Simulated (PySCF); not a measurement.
Gas-phase reaction: SnF₂ + I₂ + C₂F₄ ⇌ SnI₂ + 2 CF₃

Method: PySCF energies plus ideal-gas RRHO corrections (1 bar). † marks an energy on the PBE0/def2-TZVP geometry and frequencies. MP2 and CCSD(T) freeze the core. Open shells (unrestricted): CF₃ (multiplicity 2); the rest are closed-shell singlets. B3LYP is the form with VWN-RPA correlation. I, Sn: scalar-relativistic def2 core potential, no spin-orbit coupling. MP2 isn't extrapolated to the basis-set limit; its ΔH°(298 K) is 109.9 kJ in def2-SVP and 161.8 kJ in def2-TZVPP. CCSD(T) isn't extrapolated to the basis-set limit; its ΔH°(298 K) is 111.3 kJ in def2-SVP and 167.8 kJ in def2-TZVPP. The harmonic model lacks anharmonicity and excited electronic states, which grow with temperature; levels with a mode under 35 cm⁻¹ are left out. Soft modes under 120 cm⁻¹ make the harmonic entropy rough for SnI₂.

ΔH° and ΔS° at 298 K: B3LYP/def2-TZVP† 176 kJ, 33 J/K; CCSD(T)/def2-TZVPP† 168 kJ, 33 J/K; MP2/def2-TZVPP† 162 kJ, 33 J/K.

Task: With the heat capacities included, give log10 K (1 bar) at 500, 600, 1800, 2000, 2500 K from B3LYP/def2-TZVP†, CCSD(T)/def2-TZVPP†, MP2/def2-TZVPP†.

Result: 
```csv
T (K),B3LYP/def2-TZVP†,CCSD(T)/def2-TZVPP†,MP2/def2-TZVPP†
500,-16.7,-15.8,-15.2
600,-13.7,-13.0,-12.4
1800,-3.7,-3.5,-3.3
2000,-3.2,-3.0,-2.9
2500,-2.4,-2.2,-2.1
```
